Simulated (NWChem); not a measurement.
Isomers of C2H4ClFSi, each optimised at PBE0/def2-SVP with NWChem, gas phase unless a solvent is named. Flexible species stand in one conformer each, which need not be the lowest.  Relative energies count from the lowest isomer at each level and are electronic, without zero-point energy, on those geometries.

A: [SiH](C=C)(F)Cl
B: [SiH2](/C=C\Cl)F
C: [SiH2](C(=C)Cl)F
D: C=C(F)[SiH2]Cl

Which isomer is lowest, and do the levels agree? Levels: PBE0/def2-SVP; PBE/def2-TZVP; B3LYP/def2-TZVP; M06-2X/def2-TZVP; r2SCAN/def2-TZVP; TPSSh/def2-TZVP; PBE0/def2-TZVP.

All put A lowest.
```json
[
 {"quantity": "relative energy, PBE0/def2-SVP (kcal/mol)", "A": "0.0", "B": "36.8", "C": "37.4", "D": "45.6"},
 {"quantity": "relative energy, PBE/def2-TZVP (kcal/mol)", "A": "0.0", "B": "36.0", "C": "36.3", "D": "48.9"},
 {"quantity": "relative energy, B3LYP/def2-TZVP (kcal/mol)", "A": "0.0", "B": "37.8", "C": "37.9", "D": "51.9"},
 {"quantity": "relative energy, M06-2X/def2-TZVP (kcal/mol)", "A": "0.0", "B": "38.2", "C": "38.5", "D": "53.3"},
 {"quantity": "relative energy, r2SCAN/def2-TZVP (kcal/mol)", "A": "0.0", "B": "37.9", "C": "38.4", "D": "52.0"},
 {"quantity": "relative energy, TPSSh/def2-TZVP (kcal/mol)", "A": "0.0", "B": "36.3", "C": "36.5", "D": "49.2"},
 {"quantity": "relative energy, PBE0/def2-TZVP (kcal/mol)", "A": "0.0", "B": "37.7", "C": "38.1", "D": "50.7"}
]
```
